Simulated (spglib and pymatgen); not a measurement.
# MoPb$_{2}$O$_{5}$ in C2/m

Space group C2/m (No. 12); a = 14.2320 Å, b = 5.8172 Å, c = 7.3528 Å, α = γ = 90.00°, β = 113.51°

| atom | site | symmetry | x | y | z |
|---|---|---|---|---|---|
| Mo | 4i | m | 0.1693 | 0.0000 | 0.6596 |
| Pb | 4i | m | 0.0124 | 0.5000 | 0.2554 |
| Pb | 4i | m | 0.1365 | 0.0000 | 0.1127 |
| O | 4g | 2 | 0.0000 | 0.2530 | 0.0000 |
| O | 4i | m | 0.2998 | 0.0000 | 0.6946 |
| O | 8j | 1 | 0.3542 | 0.2578 | 0.2211 |
| O | 4i | m | 0.0897 | 0.0000 | 0.4002 |

**Question.** How many optical modes are there at Γ, of which symmetry, and which show in IR and Raman spectra?

**Answer.** Point group 2/m, 16 atoms in the primitive cell, 48 modes. Γ = 14Ag + 10Bg + 9Au + 15Bu. Acoustic: Au + 2Bu. IR active: 8Au + 13Bu. Raman active: 14Ag + 10Bg. Silent: none. (Labels as in phonopy's character tables, standard setting.)

Structure: Materials Project mp-21138, relaxed with DFT. Analysis: spglib and pymatgen, 0.01 Å.
